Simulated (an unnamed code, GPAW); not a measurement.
# Screening of a field by W2NO2 MXene monolayer

Aim: the dipole that a field along the normal induces in W2NO2 MXene monolayer.

Main program and level: GPAW 26.7.0 and the unnamed code; unnamed-code plane waves; layer without images along its normal, relaxation of atoms and in-plane cell, in the first sound run; inputs show where later runs differ.

## 1. Set-up

The cell holds 5 atoms: 2 O, 2 W and 1 N. Its edges and angles: a = 3.054 Å, b = 3.054 Å, c = 22.757 Å, α = 90.0°, β = 90.0°, γ = 120.0°. Vacuum lies along c.

## 2. Relaxation

The atoms are relaxed first, since the surface dipole, and with it the work function, follows the positions of the outer layers.

input.yaml reads:

```yaml
crystal:
  lattice:
    - [3.053908, 0.0, 0.0]
    - [-1.526954, 2.6447619088, 0.0]
    - [0.0, 0.0, 22.7570130463]
  atoms:
    - { symbol: O, position: [0.3333333333, 0.6666666667, 0.3954824819] }
    - { symbol: W, position: [0.6666666667, 0.3333333333, 0.4470496971], spin: 1.0 }
    - { symbol: "N", position: [0.0, 0.0, 0.5] }
    - { symbol: W, position: [0.3333333333, 0.6666666667, 0.5529503029], spin: 1.0 }
    - { symbol: O, position: [0.6666666667, 0.3333333333, 0.6045175181] }
  periodic: [true, true, false]
magnetization:
  spin_polarized: true
kpoints:
  mp_grid: { grid: [12, 12, 1] }
hamiltonian:
  xc: pbe
scf:
  occupations: { method: fermi_dirac, width: 0.05 }
relax:
  f_tol: 0.01
  max_steps: 90
  cell: {}
```

On the command line:

```sh
$ dft run input.yaml --threads 4 --pin off --max-ram 8192MiB --backend cpu --events-out ev --progress --plain --runs-dir out
```

Numbers of over 12 decimals in the logs are rounded to 6 here.

The log of the run:

```text
Warning: crystal.periodic: the lattice vector that does not repeat stood 0.000° off the slab's normal, 22.757 Å along it as the deck builds it. The run solves the slab on a vector along the normal, 33.314 Å long, with every atom where it was (on the deck's vector they left 18.00 Å outside them, and the widest stretch free of ions among them is 1.20 Å). A fractional position that the run reports is one of the run's ce [...]
crystal.periodic: the lattice vector that does not repeat stood 0.000° off the slab's normal, 22.757 Å along it as the deck builds it. The run solves the slab on a vector along the normal, 33.314 Å long, with every atom where it was (on the deck's vector they left 18.00 Å outside them, and the widest stretch free of ions among them is 1.20 Å). A fractional position that the run reports is one of the run's cell, which [...]
Engine: dft, x86_64-unknown-linux-gnu
Pseudopotentials: kind: paw
Pseudopotential: O, paw, valence charge 6, recommended cutoff 420 eV (normal), O.paw
Pseudopotential: W, paw, valence charge 14, recommended cutoff 420 eV (normal), W.paw
Pseudopotential: N, paw, valence charge 5, recommended cutoff 420 eV (normal), N.paw
Functional definition: PBE
  parameter kappa = 0.804
  parameter beta = 0.066725
  exchange = pbe_x(kappa = kappa, mu = beta*pi^2/3)
  correlation = pbe_c(beta = beta)
Crystal: 5 atoms, lattice volume = 269.073 Å³
Basis set: ecut = 420 eV, 5235 PW (Γ), exchange–correlation on 48×48×450 points (8 copies of the dense FFT grid, shifted against one another)
Bands: 29, of which v1, the nominal top of the filled ones, is band 23 counted from 1 (22 counted from 0)
Symmetry: 12 space group operations
Space group: P-3m1 (ITA 164), of the structure as read, at distance tolerance 6.5e-5 Å
Magnetic group: BNS 164.85 (UNI 1315), of the structure as read, at distance tolerance 6.5e-5 Å
k-points: 19 of 144
Non-local potential: O, projectors of the file, l = 0: 2, l = 1: 2, l = 2: 1
Non-local potential: W, projectors of the file, l = 0: 3, l = 1: 2, l = 2: 2, l = 3: 1
Non-local potential: N, projectors of the file, l = 0: 2, l = 1: 2, l = 2: 1
PAW form: soft (Blöchl's): semilocal exchange-correlation on the pseudo side does not see the compensation charge
PAW one-centre angular grid: O, 110 points (default); XC on 64 Gauss nodes
PAW one-centre angular grid: W, 590 points (default); XC on 64 Gauss nodes
PAW one-centre angular grid: N, 110 points (default); XC on 64 Gauss nodes
Initial density: superposition of atomic densities (neutral atoms: chi_scale 0, normalization atom)
Starting moments: Σ|m| = 2 μB on 2 of 5 sites
Initial wavefunctions: pseudopotential atomic-orbital guess
Functional: x = pbe(κ = 0.804, μ = 0.219515), c = pbe(β = 0.066725)
SCF iter   1: F=—  HF=-22291.137290 eV  |F-HF|=—  |Δ(HF+E_count)|=         —  Δρ=3.84e-2 (↑3.84e-2 ↓3.48e-2)  dr2=1.65e1  dr2_m=7.64e-2  M=1.169 μB ∫|m|=1.218 μB  β_m=0.30  ethr=3.10e-3  ⟨swp⟩=14.5  Hψ=8612  notcnv=0
Mixer restart at iter 1: flushing history
preconditioner: auto → LDOS  [metal: Δε(μ)=0.015 eV  Ē_g=11.494 eV  σ=0.050 eV  W_gap=0.08  n_scr=20 (ndim 8)  ℏωp=12.2 eV  f_vac=0.766  D(μ)=3.20/eV (n_scr^D=14)]
spin=Collinear: LDOS preconditioning applied to the charge; magnetization (m = ρ↑ − ρ↓) channel mixes plain (no charge-response kernel on spin).
SCF iter   2: F=—  HF=-22288.804975 eV  |F-HF|=—  |Δ(HF+E_count)|=    2.33e0  Δρ=2.40e-2 (↑2.40e-2 ↓2.14e-2)  dr2=6.73e0  dr2_m=4.16e-2  M=1.097 μB ∫|m|=1.153 μB  β_m=0.53  ethr=3.10e-3  ⟨swp⟩=3.2  Hψ=2505  notcnv=0  defer=23
SCF iter   3: F=—  HF=-22287.333672 eV  |F-HF|=—  |Δ(HF+E_count)|=    1.47e0  Δρ=5.24e-3 (↑5.24e-3 ↓4.59e-3)  dr2=2.61e-1  dr2_m=8.06e-3  M=0.851 μB ∫|m|=0.918 μB  β_m=0.63  ethr=3.10e-3  ⟨swp⟩=5.1  Hψ=3496  notcnv=0  defer=21
SCF iter   4: F=—  HF=-22287.370330 eV  |F-HF|=—  |Δ(HF+E_count)|=         —  Δρ=3.89e-3 (↑3.89e-3 ↓3.51e-3)  dr2=1.65e-2  dr2_m=3.09e-2  M=0.390 μB ∫|m|=0.442 μB  β_m=0.63  ethr=5.80e-4  ⟨swp⟩=4.2  Hψ=2442  notcnv=0  defer=10
SCF iter   5: F=—  HF=-22287.371543 eV  |F-HF|=—  |Δ(HF+E_count)|=   1.21e-3  Δρ=2.14e-3 (↑2.07e-3 ↓2.14e-3)  dr2=9.54e-4  dr2_m=1.06e-2  M=0.282 μB ∫|m|=0.319 μB  β_m=0.81  ethr=3.68e-5  ⟨swp⟩=3.7  Hψ=2879  notcnv=0  defer=10
SCF iter   6: F=—  HF=-22287.374013 eV  |F-HF|=—  |Δ(HF+E_count)|=   2.47e-3  Δρ=7.55e-4 (↑7.49e-4 ↓7.55e-4)  dr2=5.35e-4  dr2_m=1.29e-3  M=0.119 μB ∫|m|=0.134 μB  β_m=0.91  ethr=2.12e-6  ⟨swp⟩=4.5  Hψ=3264  notcnv=0  defer=10
SCF iter   7: F=—  HF=-22287.374412 eV  |F-HF|=—  |Δ(HF+E_count)|=   3.99e-4  Δρ=2.60e-4 (↑2.60e-4 ↓2.32e-4)  dr2=5.38e-5  dr2_m=1.33e-4  M=0.038 μB ∫|m|=0.042 μB  β_m=0.93  ethr=1.19e-6  ⟨swp⟩=3.3  Hψ=2560  notcnv=0  defer=10
SCF iter   8: F=—  HF=-22287.374461 eV  |F-HF|=—  |Δ(HF+E_count)|=   4.90e-5  Δρ=5.67e-5 (↑5.67e-5 ↓4.50e-5)  dr2=2.08e-5  dr2_m=3.22e-6  M=0.005 μB ∫|m|=0.006 μB  β_m=0.84  ethr=1.20e-7  ⟨swp⟩=4.3  Hψ=3049  notcnv=0  defer=10
SCF iter   9: F=—  HF=-22287.374462 eV  |F-HF|=—  |Δ(HF+E_count)|=   1.47e-6  Δρ=1.07e-5 (↑1.06e-5 ↓1.07e-5)  dr2=4.34e-7  dr2_m=1.48e-7  M=-0.000 μB ∫|m|=0.000 μB  β_m=0.89  ethr=4.63e-8  ⟨swp⟩=3.1  Hψ=2458  notcnv=0  defer=10
SCF iter  10: F=—  HF=-22287.374464 eV  |F-HF|=—  |Δ(HF+E_count)|=   1.53e-6  Δρ=3.55e-6 (↑2.84e-6 ↓3.55e-6)  dr2=2.36e-8  dr2_m=1.86e-8  M=-0.000 μB ∫|m|=0.000 μB  β_m=0.92  ethr=9.63e-10  ⟨swp⟩=4.1  Hψ=2933  notcnv=0  defer=10
SCF iter  11: F=—  HF=-22287.374464 eV  |F-HF|=—  |Δ(HF+E_count)|=   8.26e-8  Δρ=8.12e-7 (↑8.12e-7 ↓6.10e-7)  dr2=1.06e-9  dr2_m=9.53e-10  M=0.000 μB ∫|m|=0.000 μB  β_m=0.96  ethr=5.24e-11  ⟨swp⟩=3.8  Hψ=2820  notcnv=0  defer=10
SCF iter  12: F=—  HF=-22287.374464 eV  |F-HF|=—  |Δ(HF+E_count)|=   4.42e-9  Δρ=3.01e-7 (↑2.61e-7 ↓3.01e-7)  dr2=4.78e-10  dr2_m=4.03e-11  M=0.000 μB ∫|m|=0.000 μB  β_m=0.88  ethr=2.35e-12  ⟨swp⟩=4.9  Hψ=3323  notcnv=0  defer=10
SCF iter  13: F=-22287.374464 eV  HF=-22287.374464 eV  |F-HF|=3.89e-10  |Δ(HF+E_count)|=  5.71e-10  Δρ=7.29e-8 (↑7.29e-8 ↓5.23e-8)  dr2=1.02e-11  dr2_m=6.38e-12  M=0.000 μB ∫|m|=0.000 μB  ethr=1.06e-12  ⟨swp⟩=1.1  Hψ=3765  notcnv=0
WARN: the starting moments were not kept: the SCF closed with an absolute magnetisation of 1.6e-5 μB, where they sum to 2 μB in size (2 sites). That is at most 0.1 of that sum. Measured as dr2_m measures the in/out step, that magnetisation stands 3.1e-11 eV from none, at or under the dr2_threshold of 1.0e-7 eV: it is no larger than a step whose dr2_m would equal this threshold. The system may hold no moment; this SCF [...]
[...]
relax step   4: F+E_penalty+E_count = -22288.04310369 eV  Δ(F+E_penalty+E_count) = -7.439e-3 eV  max|allowed force component| = 2.064e-1 eV/Å  Δτ_max = 0.0345 Å  P = -0.199 N/m  Ω = 291.585 Å³  energy of the carried Pulay correction = -1.849e-2 eV  fix = [c, alpha, beta]  reactions: c -0.000 N/m  (9 SCF iters, dr2 threshold 5.00e-7 eV, accepted)
[...]
relax step   5: F+E_penalty+E_count = -22288.04492083 eV  Δ(F+E_penalty+E_count) = -1.817e-3 eV  max|allowed force component| = 5.396e-2 eV/Å  Δτ_max = 0.0143 Å  P = -0.266 N/m  Ω = 292.593 Å³  energy of the carried Pulay correction = -1.929e-2 eV  fix = [c, alpha, beta]  reactions: c -0.000 N/m  (8 SCF iters, dr2 threshold 5.00e-7 eV, accepted)
[...]
relax step   6: F+E_penalty+E_count = -22288.04540347 eV  Δ(F+E_penalty+E_count) = -4.826e-4 eV  max|allowed force component| = 7.207e-3 eV/Å  Δτ_max = 0.0014 Å  P = +0.081 N/m  Ω = 292.163 Å³  energy of the carried Pulay correction = -1.895e-2 eV  fix = [c, alpha, beta]  reactions: c +0.000 N/m  (8 SCF iters, dr2 threshold 1.82e-7 eV, accepted)
[...]
relax step   7: F+E_penalty+E_count = -22288.04534729 eV  Δ(F+E_penalty+E_count) = +5.619e-5 eV  max|allowed force component| = 2.273e-4 eV/Å  Δτ_max = 0.0002 Å  P = -0.000 N/m  Ω = 292.244 Å³  energy of the carried Pulay correction = -1.901e-2 eV  fix = [c, alpha, beta]  reactions: c -0.000 N/m  (6 SCF iters, dr2 threshold 7.53e-9 eV, accepted)
[...]
relax step   8: F+E_penalty+E_count = -22288.07626122 eV  Δ(F+E_penalty+E_count) = -3.091e-2 eV  max|allowed force component| = 2.402e-3 eV/Å  Δτ_max = 0.0000 Å  P = +0.621 N/m  Ω = 292.244 Å³  fix = [c, alpha, beta]  reactions: c +0.000 N/m  stress off target by 6.21e-1 N/m on what of the cell is left free  SCF on the basis re-selected at this cell (its energy is not comparable with the rows above)  (8 SCF iters)
[...]
relax step   9: F+E_penalty+E_count = -22288.07608794 eV  Δ(F+E_penalty+E_count) = +1.733e-4 eV  max|allowed force component| = 5.658e-3 eV/Å  Δτ_max = 0.0035 Å  P = +0.030 N/m  Ω = 293.157 Å³  energy of the carried Pulay correction = -7.199e-4 eV  fix = [c, alpha, beta]  reactions: c +0.000 N/m  (8 SCF iters, dr2 threshold 4.43e-7 eV, accepted)
iter 1 solved again at ethr=1.75e-7 eV; its pass at ethr=3.10e-3 eV (dr2=7.87e-5 eV) is discarded
SCF iter   1: F=—  HF=-22288.076574 eV  |F-HF|=—  |Δ(HF+E_count)|=         —  Δρ=1.10e-5 (↑1.10e-5 ↓1.10e-5)  dr2=7.98e-8  dr2_m=5.45e-11  M=-0.000 μB ∫|m|=0.000 μB  β_m=0.65  ethr=1.75e-7  ⟨swp⟩=7.9  Hψ=15342  notcnv=0
preconditioner: auto → LDOS  [metal: Δε(μ)=0.110 eV  Ē_g=10.491 eV  σ=0.050 eV  W_gap=0.41  n_scr=18 (ndim 8)  ℏωp=11.7 eV  f_vac=0.791  D(μ)=2.97/eV (n_scr^D=14)]
spin=Collinear: LDOS preconditioning applied to the charge; magnetization (m = ρ↑ − ρ↓) channel mixes plain (no charge-response kernel on spin).
SCF iter   2: F=—  HF=-22288.076630 eV  |F-HF|=—  |Δ(HF+E_count)|=   5.53e-5  Δρ=3.79e-6 (↑3.78e-6 ↓3.79e-6)  dr2=1.23e-8  dr2_m=2.09e-11  M=-0.000 μB ∫|m|=0.000 μB  β_m=0.56  ethr=1.77e-10  ⟨swp⟩=6.1  Hψ=4306  notcnv=0
SCF iter   3: F=—  HF=-22288.076680 eV  |F-HF|=—  |Δ(HF+E_count)|=   5.02e-5  Δρ=1.52e-6 (↑1.51e-6 ↓1.52e-6)  dr2=1.20e-9  dr2_m=1.11e-11  M=-0.000 μB ∫|m|=0.000 μB  β_m=0.67  ethr=2.73e-11  ⟨swp⟩=4.1  Hψ=2337  notcnv=0
SCF iter   4: F=—  HF=-22288.076708 eV  |F-HF|=—  |Δ(HF+E_count)|=   2.84e-5  Δρ=1.07e-7 (↑9.91e-8 ↓1.07e-7)  dr2=4.67e-11  dr2_m=4.05e-12  M=-0.000 μB ∫|m|=0.000 μB  β_m=0.75  ethr=2.67e-12  ⟨swp⟩=5.2  Hψ=3300  notcnv=0
SCF iter   5: F=-22288.076709 eV  HF=-22288.076709 eV  |F-HF|=1.12e-8  |Δ(HF+E_count)|=   2.23e-7  Δρ=2.53e-8 (↑2.34e-8 ↓2.53e-8)  dr2=3.13e-12  dr2_m=6.26e-13  M=-0.000 μB ∫|m|=0.000 μB  ethr=1.00e-12  ⟨swp⟩=10.6  Hψ=8781  notcnv=0
the starting moments were not kept: the SCF closed with an absolute magnetisation of 4.7e-6 μB, where they sum to 2 μB in size (2 sites). That is at most 0.1 of that sum. Measured as dr2_m measures the in/out step, that magnetisation stands 3.6e-12 eV from none, at or under the dr2_threshold of 2.3e-11 eV: it is no larger than a step whose dr2_m would equal this threshold.
SCF 10 converged in 5 iterations: F = -22288.076709 eV  dr2 = 3.13e-12
relax step  10: F+E_penalty+E_count = -22288.07670853 eV  Δ(F+E_penalty+E_count) = -6.206e-4 eV  max|allowed force component| = 5.697e-3 eV/Å  Δτ_max = 0.0000 Å  P = +0.035 N/m  Ω = 293.157 Å³  fix = [c, alpha, beta]  reactions: c +0.000 N/m  stress off target by 3.52e-2 N/m on what of the cell is left free  SCF on the basis re-selected at this cell (its energy is not comparable with the rows above)  (5 SCF iters)
basis re-selected at this cell: Δ(F+E_penalty+E_count) = -6.206e-4 eV, ΔP = +0.005 N/m vs the last step (what re-selecting the basis moved, of the pressure what is left beyond the Pulay correction that the steps carried, after the strain that the cell walked since its last selection, with what the two solves' SCF thresholds leave and, on support functions, any second-order correction that the steps lacked; it is no m [...]
SCF converged after 5 iterations
Magnetization: -0.0000 μB (22.5000 up, 22.5000 down)
Absolute magnetization: 0.0000 μB (∫|ρ↑−ρ↓|, with the PAW one-centre terms)
Spin contamination: 0.0000 ħ² per cell (⟨S²⟩ above its minimum at these occupations)
Per-site moments (μB) at R_I (Å): [(2.0483201866472393e-8, 0.872030), (-1.220284627119483e-6, 0.870906), (-3.165701283365575e-7, 0.870906), (-1.2202846272443671e-6, 0.870906), (2.048320193422303e-8, 0.872030)]
Free energy (F): -22288.076709 eV
Harris-Foulkes:  -22288.076709 eV  (|F-HF|=1.12e-8)
Internal energy: -22288.052767 eV  (E = F + TS)
E sigma→0 (E₀):  -22288.064738 eV
Entropy (-TS):   -0.023942 eV (-4.788 meV/atom)
Fermi energy:    -5.549405 eV
--- Per-component energies (eV) ---
  E_band       = -1256.228561
  E_kinetic    = 1385.220439
  E_local      = -141396.062432  (includes V_loc(G=0)·N_el)
  E_nonlocal   = 142.400751
  E_hartree    = 69847.089273
  E_xc         = -741.073429
  E_vxc        = -741.730804  (∫ρ·V_xc dr)
  E_paw        = -17568.123143  (= ΣΔE_a)
  E_vpaw       = -340.239908  (= ΣTr[D̂ρ^β])
  E_aug_tail   = 0.004882  (compensation charges beyond the density's cutoff)
  E_ewald      = 66042.490891
  E_smearing   = -0.023942  (= −TS)
  E_closure    = -0.000000  (closes the sum)
  Σ components = -22288.076709   (vs F -22288.076709, Δ=0.00e0)
--- Forces (eV/Å), atoms counted from 1 ---
  atom   1  O      0.00000000    -0.00000000    -0.00261311
  atom   2  W     -0.00000000    -0.00000000     0.00569740
  atom   3  N      0.00000000    -0.00000000     0.00000000
  atom   4  W     -0.00000000     0.00000000    -0.00569740
  atom   5  O      0.00000000     0.00000000     0.00261311
  max |Σ_I F_I| component: 1.85e-17 eV/Å
--- 2D stress c σ (N/m, compression-positive) ---
        0.035200       0.000000      -0.000000
        0.000000       0.035200       0.000000
       -0.000000       0.000000       0.000000
  P = ½ c Tr σ = 0.0352 N/m
--- Relaxed structure (8 steps of the walk, 8 accepted, 2 SCFs on fresh bases) ---
  F+E_penalty+E_count = -22288.07670853 eV   max|allowed force component| = 5.697e-3 eV/Å   (the final SCF, on the basis selected at the relaxed cell)
  cell:  # Å, volume = 293.1567 Å³
    - [3.187653, 0, 0]
    - [-1.593826, 2.760588, 0]
    - [0, 0, 33.314026]
  atoms:
    - { symbol: O, position: [0.333333, 0.666667, 0.279272] }
    - { symbol: W, position: [0.666667, 0.333333, 0.310496] }
    - { symbol: N, position: [0, 0, 0.341553] }
    - { symbol: W, position: [0.333333, 0.666667, 0.372610] }
    - { symbol: O, position: [0.666667, 0.333333, 0.403834] }
```

Elapsed: 55 s, on 4 threads of Intel Xeon 6975P-C (Granite Rapids), shared host; peak memory 0.86 GiB; 3.5 min of CPU time.

Relaxation path:

```csv
step,energy less that of the first step (eV),largest force component (eV/Å),volume (Å³)
1,0.0000,0.9900,269.07
2,-0.1933,1.5652,274.05
3,-0.6612,0.2756,290.78
4,-0.6686,0.2064,291.59
5,-0.6705,0.0540,292.59
6,-0.6709,0.0072,292.16
7,-0.6709,0.0002,292.24
8*,-0.7018,0.0024,292.24
9,-0.7016,0.0057,293.16
10*,-0.7022,0.0057,293.16
```

Relaxation steps marked * repeat the geometry before them on a plane-wave basis chosen anew for their cell, so energy and pressure can jump there.

The run keeps the 12 symmetry operations that it works with, so distortions that break them were not tested.

```csv
cell as run,before,after,change
a (Å),3.054,3.188,+4.4 %
b (Å),3.054,3.188,+4.4 %
```

The atoms that moved most (Å, along periodic axes as changes of fractional coordinates times the final cell, across vacuum about the mean position):

```csv
atom,dx,dy,dz,length
O5,0.000,0.000,-0.304,0.304
O1,0.000,0.000,0.304,0.304
W4,0.000,0.000,-0.170,0.170
W2,0.000,0.000,0.170,0.170
```

Final coordinates:

```xyz
5
Lattice="3.1877 0.0000 0.0000 -1.5938 2.7606 0.0000 0.0000 0.0000 33.3140" Properties=species:S:1:pos:R:3
O     0.0000    1.8404    9.3037
W     1.5938    0.9202   10.3439
N     0.0000    0.0000   11.3785
W     0.0000    1.8404   12.4132
O     1.5938    0.9202   13.4533
```

Numbers from this step:

```yaml
free_energy: -22288.0767 eV
smearing_term_ts: 0.02394 eV
symmetry_operations: 12
```

The relaxation lowered the energy of the cell by 0.702 eV.

(Continued in part 2 of 2.)

[Logs are printed without paths, hosts, clocks, repeated set-up lines and the standing remarks that a program may print on its own settings, such as how far it seeks lower states.]

[Hosts, paths, dates, database ids (printed as entryN), source tags and the programs' standing remarks are cut or masked in the printed files.]
